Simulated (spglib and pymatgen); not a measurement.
```cif
data_Co2Ge2Pr2
_chemical_formula_sum 'Pr2 Co2 Ge2'
_space_group_name_H-M_alt 'P4/nmm :1'
_space_group_IT_number 129
_space_group_name_Hall 'P 4ab 2ab -1ab'
_cell_length_a 4.30912
_cell_length_b 4.30912
_cell_length_c 6.62403
_cell_angle_alpha 90.000
_cell_angle_beta 90.000
_cell_angle_gamma 90.000
loop_
_space_group_symop_operation_xyz
  'x, y, z'
  '-y+1/2, x+1/2, z'
  '-x, -y, z'
  'y+1/2, -x+1/2, z'
  'x+1/2, -y+1/2, -z'
  '-y, -x, -z'
  '-x+1/2, y+1/2, -z'
  'y, x, -z'
  '-x+1/2, -y+1/2, -z'
  'y, -x, -z'
  'x+1/2, y+1/2, -z'
  '-y, x, -z'
  '-x, y, z'
  'y+1/2, x+1/2, z'
  'x, -y, z'
  '-y+1/2, -x+1/2, z'
loop_
_atom_site_label
_atom_site_type_symbol
_atom_site_symmetry_multiplicity
_atom_site_Wyckoff_symbol
_atom_site_fract_x
_atom_site_fract_y
_atom_site_fract_z
_atom_site_occupancy
Pr1 Pr 2 c 0.50000 0.00000 0.30552 1
Co1 Co 2 a 0.00000 0.00000 0.00000 1
Ge1 Ge 2 c 0.00000 0.50000 0.18630 1
```

Q: Compute the powder pattern for Ag Kα radiation (λ = 0.560885 Å).

A: Simulated powder pattern, Ag Kα, λ = 0.560885 Å (kinematic, ideal powder, no thermal factors, no anomalous dispersion; the 30 strongest lines at most, above 1 %, up to 2θ = 30°):

```json
[
 {"2θ (°)": "4.85", "d (Å)": "6.624", "I/Imax (%)": "14", "hkl": "(001)"},
 {"2θ (°)": "8.91", "d (Å)": "3.612", "I/Imax (%)": "26", "hkl": "(101)"},
 {"2θ (°)": "9.71", "d (Å)": "3.312", "I/Imax (%)": "13", "hkl": "(002)"},
 {"2θ (°)": "10.56", "d (Å)": "3.047", "I/Imax (%)": "52", "hkl": "(110)"},
 {"2θ (°)": "11.63", "d (Å)": "2.768", "I/Imax (%)": "23", "hkl": "(111)"},
 {"2θ (°)": "12.26", "d (Å)": "2.626", "I/Imax (%)": "64", "hkl": "(102)"},
 {"2θ (°)": "14.37", "d (Å)": "2.242", "I/Imax (%)": "100", "hkl": "(112)"},
 {"2θ (°)": "14.59", "d (Å)": "2.208", "I/Imax (%)": "6.2", "hkl": "(003)"},
 {"2θ (°)": "14.96", "d (Å)": "2.155", "I/Imax (%)": "70", "hkl": "(200)"},
 {"2θ (°)": "15.73", "d (Å)": "2.049", "I/Imax (%)": "2.9", "hkl": "(201)"},
 {"2θ (°)": "16.41", "d (Å)": "1.965", "I/Imax (%)": "2.6", "hkl": "(103)"},
 {"2θ (°)": "17.43", "d (Å)": "1.850", "I/Imax (%)": "9.3", "hkl": "(211)"},
 {"2θ (°)": "17.87", "d (Å)": "1.806", "I/Imax (%)": "11", "hkl": "(202)"},
 {"2θ (°)": "19.39", "d (Å)": "1.666", "I/Imax (%)": "37", "hkl": "(212)"},
 {"2θ (°)": "20.91", "d (Å)": "1.546", "I/Imax (%)": "32", "hkl": "(104)"},
 {"2θ (°)": "20.96", "d (Å)": "1.542", "I/Imax (%)": "8.6", "hkl": "(203)"},
 {"2θ (°)": "21.21", "d (Å)": "1.524", "I/Imax (%)": "26", "hkl": "(220)"},
 {"2θ (°)": "22.27", "d (Å)": "1.452", "I/Imax (%)": "2.2", "hkl": "(213)"},
 {"2θ (°)": "23.38", "d (Å)": "1.384", "I/Imax (%)": "5.2", "hkl": "(222)"},
 {"2θ (°)": "23.75", "d (Å)": "1.363", "I/Imax (%)": "12", "hkl": "(310)"},
 {"2θ (°)": "24.26", "d (Å)": "1.335", "I/Imax (%)": "5.3", "hkl": "(311)"},
 {"2θ (°)": "24.57", "d (Å)": "1.318", "I/Imax (%)": "8.9", "hkl": "(302)"},
 {"2θ (°)": "24.67", "d (Å)": "1.313", "I/Imax (%)": "2.7", "hkl": "(204)"},
 {"2θ (°)": "25.72", "d (Å)": "1.260", "I/Imax (%)": "35", "hkl": "(312)"},
 {"2θ (°)": "25.80", "d (Å)": "1.256", "I/Imax (%)": "34", "hkl": "(214)"},
 {"2θ (°)": "25.85", "d (Å)": "1.254", "I/Imax (%)": "4.4", "hkl": "(223)"},
 {"2θ (°)": "26.69", "d (Å)": "1.215", "I/Imax (%)": "5.5", "hkl": "(115)"},
 {"2θ (°)": "27.59", "d (Å)": "1.176", "I/Imax (%)": "2.5", "hkl": "(321)"},
 {"2θ (°)": "28.89", "d (Å)": "1.124", "I/Imax (%)": "11", "hkl": "(322)"},
 {"2θ (°)": "29.96", "d (Å)": "1.085", "I/Imax (%)": "10", "hkl": "(304)"}
]
```

The structure is the DFT-relaxed one (GGA, GGA+U or r2SCAN) of Materials Project entry mp-567712. By spglib and pymatgen, symprec 0.01 Å.
